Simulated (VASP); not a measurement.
# ZnH: structure and properties in VASP, part 4 of 6

Aim: relax ZnH, then compute properties on the relaxed cell. The cell is generated by rule, not measured, and may not be a known phase.

VASP 6.6.1; vdW-DF; plane waves and PAW (Zn, H); invented cell.

So far, gap on the k-mesh (eV): step 4 (second relaxation) 0.930; step 5 (single point with fields (vdW-DF)) 0.930. The relaxed cell has a = 5.076, c = 5.434 Å (conventional setting).

## 7. Density of states (vdW-DF)

Here the states are counted by energy and projected on the atoms. The mesh is finer than in the run before.

Input file INCAR:

```
SYSTEM = ZnH
PREC = Accurate
ENCUT = 400
EDIFF = 1E-06
NELM = 100
ISMEAR = -5
SIGMA = 0.05
LREAL = .FALSE.
ALGO = Normal
GGA = RE
AGGAC = 0
LUSE_VDW = .TRUE.
LASPH = .TRUE.
NBANDS = 27
LORBIT = 11
LWAVE = .FALSE.
LCHARG = .FALSE.
KPAR = 2
NEDOS = 2001
```

Input file POSCAR:

```
ZnH
1.0
    5.0755590450     -0.0000000026      0.0000000000
   -2.5377795314      4.3955630650      0.0000000000
    0.0000000000      0.0000000000      5.4342897455
Zn H
2 2
Direct
    0.0000000000      0.0000000000      0.2829697608
    0.3333333300      0.6666666700      0.4003571011
    0.3333333300      0.6666666700      0.6834503945
    0.3333333300      0.6666666700      0.1153135736
```

Input file KPOINTS:

```
Automatic mesh
0
Gamma
7 7 5
0 0 0
```

Potentials, in the order of the species: Zn and H (PBE family, release 64).

Launch:

```bash
> mpirun -np 2 vasp_std
```

Output:

```text
[... set-up lines as in an earlier step ...]
 entering main loop
       N       E                     dE             d eps       ncg     rms          rms(c)
DAV:   1     0.129308751072E+03    0.12931E+03   -0.97612E+03  1728   0.788E+02
DAV:   2     0.944056265546E+01   -0.11987E+03   -0.11470E+03  1793   0.206E+02
DAV:   3    -0.148386139318E+01   -0.10924E+02   -0.10859E+02  2056   0.673E+01
DAV:   4    -0.162833503495E+01   -0.14447E+00   -0.14441E+00  1919   0.892E+00
DAV:   5    -0.162878291578E+01   -0.44788E-03   -0.44787E-03  1884   0.393E-01    0.648E+00
DAV:   6    -0.581235465830E+00    0.10475E+01   -0.82874E-01  2355   0.136E+01    0.310E+00
DAV:   7    -0.332239620963E+00    0.24900E+00   -0.93178E-01  1959   0.553E+00    0.642E-01
DAV:   8    -0.345722153050E+00   -0.13483E-01   -0.13496E-01  1820   0.198E+00    0.484E-01
DAV:   9    -0.347620803424E+00   -0.18987E-02   -0.37873E-03  1818   0.457E-01    0.119E-01
DAV:  10    -0.347450409593E+00    0.17039E-03   -0.16451E-03  1896   0.257E-01    0.356E-02
DAV:  11    -0.347475435464E+00   -0.25026E-04   -0.45594E-04  1821   0.114E-01    0.298E-02
DAV:  12    -0.347475922322E+00   -0.48686E-06   -0.48521E-05  1851   0.614E-02    0.659E-03
DAV:  13    -0.347474716923E+00    0.12054E-05   -0.52810E-06  1839   0.248E-02    0.259E-03
DAV:  14    -0.347474100022E+00    0.61690E-06   -0.86614E-07  1606   0.707E-03
   1 F= -.34747410E+00 E0= -.34747410E+00  d E =0.000000E+00
```

Run time: 81 s. Hardware: 2 MPI ranks of AMD EPYC 7R43, shared host; peak memory 0.92 GiB.

Parts of OUTCAR (step 7):

```text
   k-points           NKPTS =     32   k-points in BZ     NKDIM =     32   number of bands    NBANDS=     27

   NELECT =      26.0000    total number of electrons

 E-fermi :  -2.5274

 k-point     1 :       0.0000    0.0000    0.0000
  band No.  band energies     occupation
    ...
      9      -8.8368      2.00000
     10      -8.8368      2.00000
     11      -7.8340      2.00000
     12      -4.6638      2.00000
     13      -2.7864      2.00000
     14       0.2653      0.00000
     15       0.5072      0.00000
     16       0.5072      0.00000
     17       2.9977      0.00000
     18       3.0596      0.00000
    ...

Total vdW correction in eV:      6.2466006

  Total        0.0271238      0.0271238      0.0295901     -0.0000000      0.0000000     -0.0000000
  in kB        0.3584432      0.3584432      0.3910348     -0.0000000      0.0000000     -0.0000000
  external PRESSURE =       0.3693071 kB  Pullay stress =       0.0000000 kB

 POSITION                                       TOTAL-FORCE (eV/Angst)
 -----------------------------------------------------------------------------------
      0.00000      0.00000      1.53774        -0.000000      0.000000      0.008107
     -0.00000      2.93038      2.17566         0.000000     -0.000000     -0.009175
     -0.00000      2.93038      3.71407         0.000000      0.000000      0.001415
     -0.00000      2.93038      0.62665        -0.000000      0.000000     -0.000348
 -----------------------------------------------------------------------------------
    total drift:                                0.000012     -0.000007     -0.003473

  FREE ENERGIE OF THE ION-ELECTRON SYSTEM (eV)
  ---------------------------------------------------
  free  energy   TOTEN  =        -0.3474741000 eV

  energy  without entropy=       -0.3474741000  energy(sigma->0) =       -0.34747410

Total vdW correction in eV:      6.2466297

[... 7 parts as in an earlier step ...]

[... 9 further parts left out ...]
```

This step gave:

| Quantity | Value |
| --- | --- |
| irreducible k-points | 32 |
| free energy (TOTEN) | -0.3475 eV |
| Fermi energy | -2.527 eV |
| pressure | 0.03693 GPa |
| valence top at k | 0, 0, 0.4 |
| conduction bottom at k | 0.2857, 0.2857, 0 |
| least direct gap at k | 0.2857, 0.2857, 0 |
| gap on the k-mesh | 0.8162 eV |
| least direct gap on the k-mesh | 2.722 eV |

The density of states has structure finer than the step of the table below, so its rows give means over 1 eV, whole bins alone (the curve runs from -8.61 to 7.50 eV). Peaks (eV: height): total -7.5: 21.3, -6.9: 39.2, -6.8: 69.0, -6.3: 69.0; Zn p 2.7: 0.776, 2.9: 0.759, 3.3: 0.776, 6.3: 0.673; Zn s -4.4: 1.02, -2.3: 0.942, -2.2: 0.915, -2.0: 0.893; H s -7.5: 1.72, -4.4: 0.340, -2.9: 1.07, -2.3: 0.863; Zn d -7.5: 17.7, -6.9: 38.0, -6.8: 66.9, -6.3: 67.4.

States under -8.6 eV and over 7.5 eV are left out. The density of states by energy, zero at the valence-band top; means over each step; values in states/eV/cell:

| energy (eV) | total | Zn p | Zn s | H s | Zn d |
| --- | --- | --- | --- | --- | --- |
| -8 | 1.45 | 1.6e-4 | 0.0421 | 0.122 | 1.18 |
| -7 | 8.55 | 0.00291 | 0.0197 | 0.0446 | 8.22 |
| -6 | 10.1 | 0.00439 | 0.0246 | 0.00550 | 9.73 |
| -5 | 1.22 | 0.0124 | 0.386 | 0.101 | 0.179 |
| -4 | 0.785 | 0.0131 | 0.247 | 0.0816 | 0.115 |
| -3 | 1.06 | 0.163 | 0.0458 | 0.312 | 0.00870 |
| -2 | 2.24 | 0.237 | 0.520 | 0.349 | 0.0373 |
| -1 | 0.607 | 0.0285 | 0.226 | 0.0510 | 0.0269 |
| 0 | 0.109 | 0.00270 | 0.0441 | 0.0122 | 0.00643 |
| 1 | 0.555 | 0.132 | 0.00378 | 0.00154 | 0.00362 |
| 2 | 1.17 | 0.318 | 0.00765 | 0.00400 | 0.0122 |
| 3 | 3.25 | 0.623 | 0.101 | 0.146 | 0.0939 |
| 4 | 1.04 | 0.204 | 0.0322 | 0.0898 | 0.0542 |
| 5 | 1.59 | 0.140 | 0.134 | 0.0411 | 0.0530 |
| 6 | 2.38 | 0.316 | 0.170 | 0.0678 | 0.0939 |
| 7 | 2.21 | 0.317 | 0.125 | 0.0488 | 0.0870 |

The gap on this mesh is 0.82 eV, over the 0.68 eV of the band run, since this mesh misses a band edge. In the top eV of the valence band the largest shares in the PAW spheres are Zn s 39 %, H s 10 % and Zn d 5 %. The rest lies in smaller channels or between the spheres.

## 8. Electric field gradients (vdW-DF)

Field gradients probe how far the charge around each nucleus departs from cubic symmetry; LASPH keeps the non-spherical terms inside the spheres.

Input file INCAR:

```
SYSTEM = ZnH
PREC = Accurate
ENCUT = 400
EDIFF = 1E-07
NELM = 100
ISMEAR = 0
SIGMA = 0.05
LREAL = .FALSE.
ALGO = Normal
GGA = RE
AGGAC = 0
LUSE_VDW = .TRUE.
LASPH = .TRUE.
NBANDS = 19
LORBIT = 11
LWAVE = .FALSE.
LCHARG = .FALSE.
KPAR = 2
LEFG = .TRUE.
```

POSCAR is that of step 7.

Input file KPOINTS:

```
Automatic mesh
0
Gamma
5 5 4
0 0 0
```

Launch:

```bash
> mpirun -np 2 vasp_std
```

Output:

```text
[... set-up lines as in an earlier step ...]
 entering main loop
       N       E                     dE             d eps       ncg     rms          rms(c)
DAV:   1     0.109025645793E+03    0.10903E+03   -0.10497E+04   646   0.113E+03
DAV:   2     0.537631175234E+01   -0.10365E+03   -0.10171E+03   658   0.248E+02
DAV:   3    -0.156615270244E+01   -0.69425E+01   -0.69278E+01   745   0.742E+01
DAV:   4    -0.162860496159E+01   -0.62452E-01   -0.62436E-01   691   0.744E+00
DAV:   5    -0.162891966806E+01   -0.31471E-03   -0.31470E-03   709   0.410E-01    0.648E+00
DAV:   6    -0.577965702353E+00    0.10510E+01   -0.12273E+00   894   0.192E+01    0.312E+00
DAV:   7    -0.331534324116E+00    0.24643E+00   -0.12456E+00   705   0.804E+00    0.655E-01
DAV:   8    -0.345316963124E+00   -0.13783E-01   -0.13654E-01   661   0.286E+00    0.471E-01
DAV:   9    -0.347384180000E+00   -0.20672E-02   -0.47638E-03   685   0.550E-01    0.115E-01
DAV:  10    -0.347291699592E+00    0.92480E-04   -0.18922E-03   685   0.613E-01    0.296E-02
DAV:  11    -0.347310388957E+00   -0.18689E-04   -0.35433E-04   682   0.186E-01    0.174E-02
DAV:  12    -0.347310801424E+00   -0.41247E-06   -0.56017E-05   685   0.696E-02    0.417E-03
DAV:  13    -0.347310274076E+00    0.52735E-06   -0.57280E-06   679   0.187E-02    0.249E-03
DAV:  14    -0.347309794779E+00    0.47930E-06   -0.12417E-06   676   0.803E-03    0.925E-04
DAV:  15    -0.347309708521E+00    0.86258E-07   -0.11265E-07   567   0.360E-03
ion   1
     0.0000000    -0.0000010     0.0000000     0.7602248    -0.0000000     0.0000007
     0.0000468    -0.0000010     0.0000000     0.7602247    -0.0000000     0.0000007
     0.0000645    -0.0000010     0.0000000     0.7602247    -0.0000000     0.0000007
     0.0000888    -0.0000010     0.0000000     0.7602247    -0.0000000     0.0000007
     0.0001223    -0.0000010     0.0000000     0.7602247    -0.0000000     0.0000007

     0.0000000    -0.0000086     0.0000000    -5.8780522    -0.0000000     0.0000059
     0.0000468    -0.0000086     0.0000000    -5.8776960    -0.0000000     0.0000059
     0.0000645    -0.0000086     0.0000000    -5.8774846    -0.0000000     0.0000059
     0.0000888    -0.0000086     0.0000000    -5.8771348    -0.0000000     0.0000059
     0.0001223    -0.0000086     0.0000000    -5.8765588    -0.0000000     0.0000059

ion   2
     0.0000000    -0.0000010     0.0000000   -10.7904722    -0.0000000     0.0000007
     0.0000468    -0.0000010     0.0000000   -10.7904720    -0.0000000     0.0000007
     0.0000645    -0.0000010     0.0000000   -10.7904718    -0.0000000     0.0000007
     0.0000888    -0.0000010     0.0000000   -10.7904714    -0.0000000     0.0000007
     0.0001223    -0.0000010     0.0000000   -10.7904706    -0.0000000     0.0000007

     0.0000000    -0.0000086     0.0000000   214.8118791    -0.0000000     0.0000059
     0.0000468    -0.0000086     0.0000000   214.8036425    -0.0000000     0.0000059
     0.0000645    -0.0000086     0.0000000   214.7988278    -0.0000000     0.0000059
     0.0000888    -0.0000086     0.0000000   214.7909068    -0.0000000     0.0000059
     0.0001223    -0.0000086     0.0000000   214.7779390    -0.0000000     0.0000059

ion   3
     0.0000000    -0.0000000    -0.0000000     0.9919572    -0.0000000     0.0000000
     0.0000116    -0.0000000    -0.0000000     0.9919571    -0.0000000     0.0000000
     0.0000158    -0.0000000    -0.0000000     0.9919571    -0.0000000     0.0000000
     0.0000215    -0.0000000    -0.0000000     0.9919571    -0.0000000     0.0000000
     0.0000293    -0.0000000    -0.0000000     0.9919571    -0.0000000     0.0000000

     0.0000000    -0.0000000    -0.0000000     1.0376510    -0.0000000     0.0000000
     0.0000116    -0.0000000    -0.0000000     1.0376510    -0.0000000     0.0000000
     0.0000158    -0.0000000    -0.0000000     1.0376510    -0.0000000     0.0000000
     0.0000215    -0.0000000    -0.0000000     1.0376510    -0.0000000     0.0000000
     0.0000293    -0.0000000    -0.0000000     1.0376510    -0.0000000     0.0000000

ion   4
     0.0000000    -0.0000000    -0.0000000     0.9211534    -0.0000000     0.0000000
     0.0000116    -0.0000000    -0.0000000     0.9211534    -0.0000000     0.0000000
     0.0000158    -0.0000000    -0.0000000     0.9211534    -0.0000000     0.0000000
     0.0000215    -0.0000000    -0.0000000     0.9211534    -0.0000000     0.0000000
     0.0000293    -0.0000000    -0.0000000     0.9211534    -0.0000000     0.0000000

     0.0000000    -0.0000000    -0.0000000     0.9635858    -0.0000000     0.0000000
     0.0000116    -0.0000000    -0.0000000     0.9635858    -0.0000000     0.0000000
     0.0000158    -0.0000000    -0.0000000     0.9635858    -0.0000000     0.0000000
     0.0000215    -0.0000000    -0.0000000     0.9635858    -0.0000000     0.0000000
     0.0000293    -0.0000000    -0.0000000     0.9635858    -0.0000000     0.0000000

   1 F= -.34730971E+00 E0= -.34730971E+00  d E =-.219962E-12
```

Elapsed: 70 s, on 2 MPI ranks; peak memory 0.87 GiB.

Parts of OUTCAR (step 8):

```text
   NELECT =      26.0000    total number of electrons

 E-fermi :  -2.2801

 k-point     1 :       0.0000    0.0000    0.0000
  band No.  band energies     occupation
    ...
      9      -8.8369      2.00000
     10      -8.8369      2.00000
     11      -7.8339      2.00000
     12      -4.6634      2.00000
     13      -2.7862      2.00000
     14       0.2655      0.00000
     15       0.5073      0.00000
     16       0.5073      0.00000
     17       2.9978      0.00000
     18       3.0596      0.00000
    ...

Total vdW correction in eV:      6.2466591

  Total        0.0298406      0.0298406      0.0353062     -0.0000000     -0.0000000     -0.0000000
  in kB        0.3943452      0.3943452      0.4665736     -0.0000000     -0.0000000     -0.0000000
  external PRESSURE =       0.4184214 kB  Pullay stress =       0.0000000 kB

 POSITION                                       TOTAL-FORCE (eV/Angst)
 -----------------------------------------------------------------------------------
      0.00000      0.00000      1.53774        -0.000000      0.000000      0.008081
     -0.00000      2.93038      2.17566         0.000000     -0.000000     -0.009470
     -0.00000      2.93038      3.71407        -0.000000      0.000000      0.000341
     -0.00000      2.93038      0.62665        -0.000000      0.000000      0.001048
 -----------------------------------------------------------------------------------
    total drift:                                0.000012     -0.000007     -0.003916

  FREE ENERGIE OF THE ION-ELECTRON SYSTEM (eV)
  ---------------------------------------------------
  free  energy   TOTEN  =        -0.3473097085 eV

  energy  without entropy=       -0.3473097085  energy(sigma->0) =       -0.34730971

Total vdW correction in eV:      6.2466687

 Electric field gradients after diagonalization (V/A^2)
 (convention: |V_zz| > |V_xx| > |V_yy|)
----------------------------------------------------------------------
 ion       V_xx      V_yy      V_zz     asymmetry (V_yy - V_xx)/ V_zz
----------------------------------------------------------------------
   1      -3.531    -3.508     7.039       0.003
   2     133.731   133.707  -267.439       0.000
   3      -5.105    -5.100    10.205       0.000
   4      -4.846    -4.842     9.689       0.000
----------------------------------------------------------------------

[... 9 parts as in an earlier step ...]

[... 8 further parts left out ...]
```

This step gave:

```
SCF cycles                     : 15
bands                          : 19
irreducible k-points           : 17
free energy (TOTEN)            : -0.3473 eV
Fermi energy                   : -2.280 eV
pressure                       : 0.04184 GPa
valence top at k               : 0, 0, 0.5
conduction bottom at k         : 0.4, 0.2, 0
least direct gap at k          : 0.4, 0.2, 0
gap on the k-mesh              : 0.9302 eV
least direct gap on the k-mesh : 2.859 eV
```

Electric field gradients, by row:

```
atom  Vxx (V/Å²)  Vyy (V/Å²)  Vzz (V/Å²)  asymmetry
 Zn1      -3.531      -3.508       7.039      0.003
 Zn2       133.7       133.7      -267.4          0
  H3      -5.105        -5.1       10.21          0
  H4      -4.846      -4.842       9.689          0
```

The largest gradient, -267.44 V/Å², sits on Zn2; times the quadrupole moment of a nucleus that has one, it gives the coupling that NMR and NQR see.

(Continued in part 5 of 6.)

[Lines on the potential files, build, host, timing and source positions are cut from VASP's logs without a mark.]

[Logs are printed without paths, hosts, clocks, repeated set-up lines and the standing remarks that a program may print on its own settings, such as how far it seeks lower states.]

[Hosts, paths, dates, database ids (printed as entryN), source tags and the programs' standing remarks are cut or masked in the printed files.]

[A measured line is paired with the nearest computed mode of its activity, which favours agreement.]

[In band tables of VASP the shares of atoms and orbitals are scaled to a sum of 1 inside the atoms' spheres.]
